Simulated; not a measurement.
**NaTaS3 (built on the sites of a database entry of NaNbO3): phonons and vibrational spectra**

How does NaTaS3 (built on the sites of a database entry of NaNbO3) vibrate, and is this structure a minimum?

Calculated with an electronic-structure code; DFT PBEsol, scalar-relativistic, plane waves, PAW.

This is a report of a sequence of runs, with most program output left out.

The structure was built from a prototype and need not be the compound's stable phase.

### 1. The starting structure

It takes space group Pm-3m (No. 221, cubic). The conventional cell has a = 4.203 Å, b = 4.203 Å, c = 4.203 Å, α = 90.00°, β = 90.00°, γ = 90.00°. Na has 12 S at 2.97 Å nearest. Nearest to Ta lie 6 S at 2.10 Å. Nearest to S lie 2 Ta at 2.10 Å and 4 Na at 2.97 Å. Farther neighbours and most contacts between anions are not listed.

Structure file:

```cif
data_structure
_symmetry_space_group_name_H-M 'P 1'
_symmetry_Int_Tables_number 1
_cell_length_a 4.2028
_cell_length_b 4.2028
_cell_length_c 4.2028
_cell_angle_alpha 90.000
_cell_angle_beta 90.000
_cell_angle_gamma 90.000
_cell_volume 74.24
loop_
_atom_site_label
_atom_site_type_symbol
_atom_site_fract_x
_atom_site_fract_y
_atom_site_fract_z
_atom_site_occupancy
Na1 Na 0.00000 0.00000 0.00000 1
Ta2 Ta 0.50000 0.50000 0.50000 1
S3 S 0.50000 0.50000 0.00000 1
S4 S 0.00000 0.50000 0.50000 1
S5 S 0.50000 0.00000 0.50000 1
```

### 2. Coarse relaxation

A rough relaxation comes first, because large forces or stress need no tight tolerances yet.

input.yaml reads:

```yaml
crystal:
  lattice:
    - [4.2028, 0.0, 0.0]
    - [0.0, 4.2028, 0.0]
    - [0.0, 0.0, 4.2028]
  atoms:
    - { symbol: Na, position: [0.0, 0.0, 0.0] }
    - { symbol: Ta, position: [0.5, 0.5, 0.5] }
    - { symbol: S, position: [0.5, 0.5, 0.0] }
    - { symbol: S, position: [0.0, 0.5, 0.5] }
    - { symbol: S, position: [0.5, 0.0, 0.5] }
kpoints:
  mp_grid: { grid: [6, 6, 6] }
hamiltonian:
  xc: pbesol
scf:
  occupations: { method: gaussian, width: 0.1 }
output:
  forces: true
  stress: true
  eigenvalues: true
relax:
  adjacent_minimum: "off"
  f_tol: 0.05
  max_steps: 80
  cell: { stress_tol: 0.5 }
```

Command:

```
dft run input.yaml --threads 4 --pin off --max-ram 7168MiB --backend cpu --events-out ev --progress --plain --runs-dir out
```

Wall time 5.1 s (4 threads of Arm Neoverse V1, shared host); peak memory 0.43 GiB; 18 s of CPU time.

Step by step:

| step | energy less that of the first step (eV) | largest force component (eV/Å) | pressure (GPa) | volume (Å³) |
| --- | --- | --- | --- | --- |
| 1 | 0.0000 | 0.0000 | 76.53 | 74.24 |
| 2 | -3.8899 | 0.0000 | 36.65 | 85.63 |
| 3 | -5.6963 | 0.0000 | 12.13 | 98.14 |
| 4 | -6.0396 | 0.0000 | 2.91 | 105.76 |
| 5 | -6.0663 | 0.0000 | -0.15 | 109.00 |
| 6* | -6.1019 | 0.0000 | 0.28 | 109.00 |

Relaxation steps marked * repeat the geometry before them on a plane-wave basis chosen anew for their cell, so energy and pressure can jump there.

Forces are held to the 48 operations that the run works with; a distortion that breaks them can't arise in this run.

| cell as run | before | after | change |
| --- | --- | --- | --- |
| a (Å) | 4.203 | 4.777 | +13.7 % |
| b (Å) | 4.203 | 4.777 | +13.7 % |
| c (Å) | 4.203 | 4.777 | +13.7 % |
| volume (Å³/atom) | 14.85 | 21.80 | +46.8 % |

Final coordinates:

```xyz
5
Lattice="4.7769 0.0000 0.0000 0.0000 4.7769 0.0000 0.0000 0.0000 4.7769" Properties=species:S:1:pos:R:3 pbc="T T T"
Na    0.0000    0.0000    0.0000
Ta    2.3885    2.3885    2.3885
S     2.3885    2.3885    0.0000
S     0.0000    2.3885    2.3885
S     2.3885    0.0000    2.3885
```

Numbers from this step:

```yaml
pressure: 0.2820 GPa
volume_per_atom: 21.80 Å³
gap_on_the_k_mesh: 0 eV
```

In this step the volume went from 14.85 to 21.80 Å³/atom.

### 3. Relaxation

Harmonic phonons are second derivatives at a point where the forces vanish, and they are wanted at zero stress, so atoms and cell are relaxed first.

input.yaml reads:

```yaml
crystal:
  lattice:
    - [4.7769216976, 0.0, 0.0]
    - [0.0, 4.7769216976, 0.0]
    - [0.0, 0.0, 4.7769216976]
  atoms:
    - { symbol: Na, position: [0.0, 0.0, 0.0] }
    - { symbol: Ta, position: [0.5, 0.5, 0.5] }
    - { symbol: S, position: [0.5, 0.5, 0.0] }
    - { symbol: S, position: [0.0, 0.5, 0.5] }
    - { symbol: S, position: [0.5, 0.0, 0.5] }
kpoints:
  mp_grid: { grid: [8, 8, 8] }
hamiltonian:
  xc: pbesol
scf:
  occupations: { method: gaussian, width: 0.1 }
output:
  forces: true
  stress: true
  eigenvalues: true
  write_density: true
  write_potential: true
  elf: true
  volumetric_format: npy
relax:
  adjacent_minimum: "off"
  f_tol: 0.005
  max_steps: 80
  cell: { stress_tol: 0.05 }
```

Wall time 7.1 s (4 threads); peak memory 0.46 GiB.

The steps of the relaxation:

| step | energy less that of the first step (eV) | largest force component (eV/Å) | pressure (GPa) | volume (Å³) |
| --- | --- | --- | --- | --- |
| 1 | 0.0000 | 0.0000 | 0.46 | 109.00 |
| 2 | -0.0007 | 0.0000 | -0.07 | 109.64 |
| 3 | -0.0008 | 0.0000 | 0.00 | 109.56 |
| 4* | -0.0008 | 0.0000 | 0.00 | 109.56 |

Relaxation steps marked * repeat the geometry before them on a plane-wave basis chosen anew for their cell, so energy and pressure can jump there.

The run keeps the 48 symmetry operations that it works with, so distortions that break them were not tested.

| conventional cell, symmetrised | before | after | change |
| --- | --- | --- | --- |
| a (Å) | 4.777 | 4.785 | +0.2 % |
| b (Å) | 4.777 | 4.785 | +0.2 % |
| c (Å) | 4.777 | 4.785 | +0.2 % |
| volume (Å³/atom) | 21.80 | 21.91 | +0.5 % |

This step gave:

```
pressure        : 1.23e-5 GPa
volume per atom : 21.91 Å³
```

ELF in the ac plane at fractional y = 0.500, with atoms of Ta and S within 0.2 Å of it. It is the smooth field of the valence electrons, not physical close to the nuclei.

Ten even steps from '_' (0.01) to '@' (0.84), each cell a mean:
```
____..**@@@@==::##@@@@==____
..__..==%%@@@@%%@@@@##::____
++--..::++##%%%%%%##--..::==
@@%%++::::::------::::--##@@
@@@@@@++..--****++::::##@@@@
++%%@@**--**##**%%++--%%@@##
__++@@**==##==..****--%%%%::
::##@@**--##**==##**--%%@@==
%%@@@@++::++####**--::##@@@@
@@@@##--..::--==--..::++%%@@
##++--::--++******++::::==**
::....--##@@@@@@@@@@++......
____..++@@@@##++%%@@%%--____
____::##@@%%::__++@@@@++..__
```
Columns run along a (4.8 Å), rows up along c (4.8 Å). Atoms in or near the plane, at fractional coordinates: Ta at (0.50, 0.50), S at (0.50, 0.00), S at (0.00, 0.50).

Electrostatic potential energy in the ac plane at fractional y = 0.500, with atoms of Ta and S within 0.2 Å of it. With pseudopotentials it is smooth inside the atoms' cores, unlike the true potential.

Ten even steps from '0' (-60 eV) to '9' (11 eV), each cell a mean:
```
99998544469999
99999754689999
99999887899999
99999877889999
67898654578986
44787410258864
54686200047744
44686300157854
46887532468875
88998766789998
99999888899999
99999866789999
99998644479999
99998445469999
```
Columns run along a (4.8 Å; values clipped at the 3rd and 97th percentile), rows up along c (4.8 Å). Atoms in or near the plane, at fractional coordinates: Ta at (0.50, 0.50), S at (0.50, 0.00), S at (0.00, 0.50).

Valence density in the ac plane at fractional y = 0.500, with atoms of Ta and S within 0.2 Å of it. It is the smooth field of the valence electrons, not physical close to the nuclei.

Values in e/Å³, 14 rows by 14 columns, each cell a mean:
```
0.0 0.0 0.1 0.2 0.5 1.0 0.9 0.7 1.0 0.8 0.3 0.1 0.0 0.0
0.0 0.0 0.1 0.1 0.4 0.8 1.1 1.1 1.0 0.6 0.2 0.1 0.1 0.0
0.1 0.1 0.1 0.1 0.2 0.5 0.7 0.8 0.6 0.4 0.2 0.1 0.1 0.1
0.4 0.3 0.2 0.2 0.2 0.3 0.5 0.6 0.5 0.3 0.2 0.2 0.2 0.3
0.9 0.7 0.5 0.3 0.3 0.8 1.8 2.1 1.4 0.5 0.3 0.4 0.6 0.8
0.9 1.1 0.8 0.5 0.7 2.1 3.8 4.1 3.3 1.4 0.5 0.6 1.0 1.0
0.2 1.0 1.0 0.6 1.0 3.1 4.2 3.7 4.1 2.1 0.6 0.8 1.1 0.7
0.7 1.1 1.0 0.6 0.8 2.7 4.3 4.2 3.8 1.8 0.5 0.7 1.1 0.9
1.0 0.9 0.6 0.4 0.4 1.3 2.7 3.1 2.1 0.8 0.3 0.5 0.8 1.0
0.6 0.5 0.3 0.2 0.2 0.4 0.8 1.0 0.7 0.3 0.2 0.2 0.4 0.5
0.2 0.2 0.1 0.1 0.2 0.4 0.6 0.6 0.5 0.3 0.2 0.1 0.1 0.2
0.1 0.1 0.1 0.1 0.3 0.6 1.0 1.0 0.8 0.5 0.2 0.1 0.1 0.1
0.0 0.0 0.1 0.2 0.5 0.9 1.1 1.0 1.1 0.7 0.3 0.1 0.0 0.0
0.0 0.0 0.1 0.2 0.6 1.0 0.7 0.2 0.9 0.9 0.4 0.1 0.0 0.0
```
Columns run along a (4.8 Å), rows up along c (4.8 Å). Atoms in or near the plane, at fractional coordinates: Ta at (0.50, 0.50), S at (0.50, 0.00), S at (0.00, 0.50).

In this step the volume went from 21.80 to 21.91 Å³/atom.

### 4. Relaxing to small forces for the phonons

Phonons need a cell at rest on their own settings, so the relaxation is repeated with tight tolerances on forces and stress, using the mesh and the filling of the phonon run that follows.

input.yaml, the sections that differ from step 3:

```yaml
crystal:
  lattice:
    - [4.7850491374, 0.0, 0.0]
    - [0.0, 4.7850491374, 0.0]
    - [0.0, 0.0, 4.7850491374]
  atoms:
    - { symbol: Na, position: [0.0, 0.0, 0.0] }
    - { symbol: Ta, position: [0.5, 0.5, 0.5] }
    - { symbol: S, position: [0.5, 0.5, 0.0] }
    - { symbol: S, position: [0.0, 0.5, 0.5] }
    - { symbol: S, position: [0.5, 0.0, 0.5] }
scf:
  occupations: { method: methfessel_paxton, width: 0.15 }
relax:
  adjacent_minimum: "off"
  f_tol: 0.001
  max_steps: 60
  cell: { stress_tol: 0.01 }
# kpoints, hamiltonian, output: as in step 3
```

Run time: 3.8 s. Hardware: 4 threads; peak memory 0.45 GiB; 14 s of CPU time.

Little changed from the start: no atom moved by 0.005 Å and no cell edge by 0.1 %.

Numbers from this step:

```yaml
pressure: 0.007851 GPa
```

Electrostatic potential energy in the ac plane at fractional y = 0.500, with atoms of Ta and S within 0.2 Å of it. With pseudopotentials it is smooth inside the atoms' cores, unlike the true potential.

Ten even steps from '0' (-60 eV) to '9' (11 eV), each cell a mean:
```
99998544469999
99999754689999
99999887899999
99999877889999
67898654578986
44787410258864
54686200047744
44686300157854
46887532468875
88998766789998
99999888899999
99999866789999
99998644479999
99998445469999
```
Columns run along a (4.8 Å; values clipped at the 3rd and 97th percentile), rows up along c (4.8 Å). Atoms in or near the plane, at fractional coordinates: Ta at (0.50, 0.50), S at (0.50, 0.00), S at (0.00, 0.50).

Valence density in the ac plane at fractional y = 0.500, with atoms of Ta and S within 0.2 Å of it. It is the smooth field of the valence electrons, not physical close to the nuclei.

Values in e/Å³, 14 rows by 14 columns, each cell a mean:
```
0.0 0.0 0.1 0.2 0.5 1.0 0.9 0.7 1.0 0.8 0.3 0.1 0.0 0.0
0.0 0.0 0.1 0.1 0.4 0.8 1.1 1.1 1.0 0.6 0.2 0.1 0.1 0.0
0.1 0.1 0.1 0.1 0.2 0.5 0.7 0.8 0.6 0.4 0.2 0.1 0.1 0.1
0.4 0.3 0.2 0.2 0.2 0.3 0.5 0.6 0.5 0.3 0.2 0.2 0.2 0.3
0.9 0.7 0.5 0.3 0.3 0.8 1.8 2.1 1.4 0.5 0.3 0.4 0.6 0.8
0.9 1.1 0.8 0.5 0.7 2.1 3.8 4.1 3.3 1.4 0.5 0.6 1.0 1.0
0.2 1.0 1.0 0.6 1.0 3.1 4.2 3.7 4.1 2.1 0.6 0.8 1.1 0.7
0.7 1.1 1.0 0.6 0.8 2.7 4.3 4.2 3.8 1.8 0.5 0.7 1.1 0.9
1.0 0.9 0.6 0.4 0.4 1.3 2.7 3.1 2.1 0.8 0.3 0.5 0.8 1.0
0.6 0.5 0.3 0.2 0.2 0.4 0.8 1.0 0.7 0.3 0.2 0.2 0.4 0.5
0.2 0.2 0.1 0.1 0.2 0.4 0.6 0.6 0.5 0.3 0.2 0.1 0.1 0.2
0.1 0.1 0.1 0.1 0.3 0.6 1.0 1.0 0.8 0.5 0.2 0.1 0.1 0.1
0.0 0.0 0.1 0.2 0.5 0.9 1.1 1.0 1.1 0.7 0.3 0.1 0.0 0.0
0.0 0.0 0.1 0.2 0.6 1.0 0.7 0.2 0.9 0.9 0.4 0.1 0.0 0.0
```
Columns run along a (4.8 Å), rows up along c (4.8 Å). Atoms in or near the plane, at fractional coordinates: Ta at (0.50, 0.50), S at (0.50, 0.00), S at (0.00, 0.50).

ELF in the ac plane at fractional y = 0.500, with atoms of Ta and S within 0.2 Å of it. It is the smooth field of the valence electrons, not physical close to the nuclei.

Ten even steps from '0' (0.01) to '9' (0.84), each cell a mean:
```
00169942799400
10148998997200
53125788873124
98522233322379
99951366522799
58963676853897
05964741663882
27963764763894
89952577632799
99731234312589
75323566652246
21137999995111
00159975898300
00279820599510
```
Columns run along a (4.8 Å), rows up along c (4.8 Å). Atoms in or near the plane, at fractional coordinates: Ta at (0.50, 0.50), S at (0.50, 0.00), S at (0.00, 0.50).

The forces vanish by symmetry and the pressure is 0.008 GPa, within the tolerances set. The cell now holds 21.91 Å³/atom.

### 5. Linear response at the zone centre

The zone centre comes first: it holds the modes that light can see, as far as symmetry allows. No field response is asked, since the mesh shows no gap.

input.yaml, the sections that differ from step 4:

```yaml
output:
  eigenvalues: true
phonons:
  method: dfpt
# crystal, kpoints, hamiltonian, scf: as in step 4
# relax: removed
```

Elapsed: 37 s, on 4 threads; peak memory 1.4 GiB.

This step gave:

| Item | Value |
| --- | --- |
| sum-rule residual before enforcement | 1.24e-4 eV/Å² |
| point group | m-3m |
| highest optical mode at the zone centre (no LO-TO term) | 353.5 cm⁻¹ |
| lowest optical zone-centre mode | -30.09 cm⁻¹ |

Patterns of degenerate modes are one choice out of their space. The modes at Γ (shares of kinetic energy by element, %) (negative means imaginary):

| mode | frequency (cm⁻¹) | symmetry | Na % | Ta % | S % |
| --- | --- | --- | --- | --- | --- |
| 1 | -30.1 | T1u | 92 | 6 | 2 |
| 2 | -30.1 | T1u | 92 | 6 | 2 |
| 3 | -30.1 | T1u | 92 | 6 | 2 |
| 4 | 0.0 | acoustic | 8 | 60 | 32 |
| 5 | 0.0 | acoustic | 8 | 60 | 32 |
| 6 | 0.0 | acoustic | 8 | 60 | 32 |
| 7 | 41.2 | T1u | 0 | 31 | 68 |
| 8 | 41.2 | T1u | 0 | 31 | 68 |
| 9 | 41.2 | T1u | 0 | 31 | 68 |
| 10 | 87.5 | T2u | 0 | 0 | 100 |
| 11 | 87.5 | T2u | 0 | 0 | 100 |
| 12 | 87.5 | T2u | 0 | 0 | 100 |
| 13 | 353.5 | T1u | 0 | 2 | 98 |
| 14 | 353.5 | T1u | 0 | 2 | 98 |
| 15 | 353.5 | T1u | 0 | 2 | 98 |

Displacements in mode 1 (-30.1 cm⁻¹), the largest set to 1:
```
Na1  0.05  1.00  0.40
Ta2  0.00 -0.09 -0.04
S3   0.00 -0.06 -0.03
S4   0.00 -0.06 -0.02
S5   0.00 -0.07 -0.02
```

Displacements in mode 7 (41.2 cm⁻¹), the largest set to 1:
```
Na1  0.00  0.10 -0.01
Ta2 -0.01  0.42 -0.03
S3   0.01 -1.00  0.03
S4   0.01 -1.00  0.07
S5   0.01 -0.46  0.07
```

Before it was imposed, the acoustic sum rule was missed by 1.2e-4 eV/Å². Small misses are needed for a sound result but don't prove that mesh and cutoff are converged. The lowest optical mode is imaginary, 30.1i cm⁻¹, so the energy falls along it.

### 6. The dispersion

Stability and thermal properties need the whole zone. Linear response on a 2×2×2 q mesh gives force constants as far as a supercell of that size would.

input.yaml, as its differences from that of step 5:

```diff
@@ -21 +21,8 @@
   method: dfpt
+  qmesh: [2, 2, 2]
+  temperatures: { t_max: 1000, t_step: 50 }
+  qpath:
+    path:
+      - [[0.0, 0.0, 0.0], [0.0, 0.5, 0.0], [0.5, 0.5, 0.0], [0.0, 0.0, 0.0], [0.5, 0.5, 0.5], [0.0, 0.5, 0.0]]
+      - [[0.5, 0.5, 0.5], [0.5, 0.5, 0.0]]
+    npoints: 10
```

Elapsed: 2.8 min, on 4 threads; peak memory 1.1 GiB.

Numbers from this step:

| Property | Result |
| --- | --- |
| sum-rule residual before enforcement | 1.23e-4 eV/Å² |
| lowest frequency on the path | -184.6 cm⁻¹ |
| highest frequency on the path or at a solved wavevector | 508.5 cm⁻¹ |
| lowest mode on the q mesh (acoustic modes at Γ apart) | -184.6 cm⁻¹ |

Frequencies (cm⁻¹) solved at each irreducible wavevector; negative means imaginary. Frequencies by wavevector, by row:

| q in reciprocal lattice units | star | mode 1 | mode 2 | mode 3 | mode 4 | mode 13 | mode 14 | mode 15 |
| --- | --- | --- | --- | --- | --- | --- | --- | --- |
| 0 0 0 | 1 | -30.1 | -30.1 | -30.1 | 0 | 353.5 | 353.5 | 353.5 |
| 0 0 -0.5 | 3 | -23.7 | -23.7 | -19.6 | -19.6 | 350 | 350 | 451 |
| 0 -0.5 -0.5 | 3 | -110.7 | -31.4 | -12.5 | 7.7 | 209.5 | 346.7 | 483.7 |
| -0.5 -0.5 -0.5 | 1 | -184.6 | -184.6 | -111.1 | -111.1 | 206.2 | 206.2 | 508.4 |

[end of part 1 of 2]

[Logs are printed without paths, hosts, clocks, repeated set-up lines and the standing remarks that a program may print on its own settings, such as how far it seeks lower states.]

[Hosts, paths, dates, database ids (printed as entryN), source tags and the programs' standing remarks are cut or masked in the printed files.]
